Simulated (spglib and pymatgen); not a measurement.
```cif
data_Bi2In2S6
_chemical_formula_sum 'In2 Bi2 S6'
_space_group_name_H-M_alt 'P21/m'
_space_group_IT_number 11
_space_group_name_Hall '-P 2yb'
_cell_length_a 6.59365
_cell_length_b 3.90413
_cell_length_c 9.90747
_cell_angle_alpha 90.000
_cell_angle_beta 91.397
_cell_angle_gamma 90.000
loop_
_atom_site_label
_atom_site_type_symbol
_atom_site_symmetry_multiplicity
_atom_site_Wyckoff_symbol
_atom_site_fract_x
_atom_site_fract_y
_atom_site_fract_z
_atom_site_occupancy
In1 In 2 e 0.75540 0.25000 0.00423 1
Bi1 Bi 2 e 0.39790 0.25000 0.65185 1
S1 S 2 e 0.25082 0.75000 0.49026 1
S2 S 2 e 0.42596 0.25000 0.14741 1
S3 S 2 e 0.07974 0.25000 0.85583 1
```

Q: Which lines does a powder of this crystal give with Cu Kα radiation (λ = 1.54184 Å)?

A: Simulated powder pattern, Cu Kα, λ = 1.54184 Å (kinematic, ideal powder, no thermal factors, no anomalous dispersion; the 30 strongest lines at most, above 1 %, up to 2θ = 90°):

```json
[
 {"2θ (°)": "13.43", "d (Å)": "6.592", "I/Imax (%)": "60", "hkl": "(100)"},
 {"2θ (°)": "16.33", "d (Å)": "5.427", "I/Imax (%)": "61", "hkl": "(101)"},
 {"2θ (°)": "22.19", "d (Å)": "4.007", "I/Imax (%)": "20", "hkl": "(-1 0 2)"},
 {"2θ (°)": "24.51", "d (Å)": "3.632", "I/Imax (%)": "33", "hkl": "(011)"},
 {"2θ (°)": "27.01", "d (Å)": "3.302", "I/Imax (%)": "22", "hkl": "(003)"},
 {"2θ (°)": "27.94", "d (Å)": "3.193", "I/Imax (%)": "42", "hkl": "(-1 1 1)"},
 {"2θ (°)": "28.76", "d (Å)": "3.105", "I/Imax (%)": "17", "hkl": "(201)"},
 {"2θ (°)": "29.13", "d (Å)": "3.066", "I/Imax (%)": "32", "hkl": "(012)"},
 {"2θ (°)": "29.97", "d (Å)": "2.981", "I/Imax (%)": "13", "hkl": "(-1 0 3)"},
 {"2θ (°)": "32.26", "d (Å)": "2.775", "I/Imax (%)": "52", "hkl": "(-2 0 2)"},
 {"2θ (°)": "32.39", "d (Å)": "2.764", "I/Imax (%)": "100", "hkl": "(112)"},
 {"2θ (°)": "35.65", "d (Å)": "2.518", "I/Imax (%)": "19", "hkl": "(210)"},
 {"2θ (°)": "36.65", "d (Å)": "2.452", "I/Imax (%)": "10", "hkl": "(-2 1 1)"},
 {"2θ (°)": "39.17", "d (Å)": "2.300", "I/Imax (%)": "9.4", "hkl": "(104)"},
 {"2θ (°)": "44.86", "d (Å)": "2.021", "I/Imax (%)": "7.9", "hkl": "(-2 1 3)"},
 {"2θ (°)": "45.22", "d (Å)": "2.005", "I/Imax (%)": "38", "hkl": "(-1 1 4)"},
 {"2θ (°)": "45.72", "d (Å)": "1.985", "I/Imax (%)": "11", "hkl": "(213)"},
 {"2θ (°)": "46.40", "d (Å)": "1.957", "I/Imax (%)": "15", "hkl": "(204)"},
 {"2θ (°)": "46.52", "d (Å)": "1.952", "I/Imax (%)": "19", "hkl": "(020)"},
 {"2θ (°)": "47.48", "d (Å)": "1.915", "I/Imax (%)": "33", "hkl": "(310)"},
 {"2θ (°)": "49.63", "d (Å)": "1.837", "I/Imax (%)": "7.5", "hkl": "(121)"},
 {"2θ (°)": "51.75", "d (Å)": "1.767", "I/Imax (%)": "7.3", "hkl": "(015)"},
 {"2θ (°)": "54.62", "d (Å)": "1.680", "I/Imax (%)": "7.1", "hkl": "(023)"},
 {"2θ (°)": "54.92", "d (Å)": "1.672", "I/Imax (%)": "7.7", "hkl": "(-3 1 3)"},
 {"2θ (°)": "55.68", "d (Å)": "1.651", "I/Imax (%)": "8.4", "hkl": "(006)"},
 {"2θ (°)": "57.74", "d (Å)": "1.597", "I/Imax (%)": "19", "hkl": "(-2 2 2)"},
 {"2θ (°)": "67.81", "d (Å)": "1.382", "I/Imax (%)": "9.6", "hkl": "(224)"},
 {"2θ (°)": "75.19", "d (Å)": "1.264", "I/Imax (%)": "7.8", "hkl": "(-3 1 6)"},
 {"2θ (°)": "77.26", "d (Å)": "1.235", "I/Imax (%)": "8.0", "hkl": "(132)"},
 {"2θ (°)": "78.55", "d (Å)": "1.218", "I/Imax (%)": "7.2", "hkl": "(-5 1 2)"}
]
```

Coordinates from mp-1078776 of the Materials Project (computed, not measured). (spglib and pymatgen; tolerance 0.01 Å.)
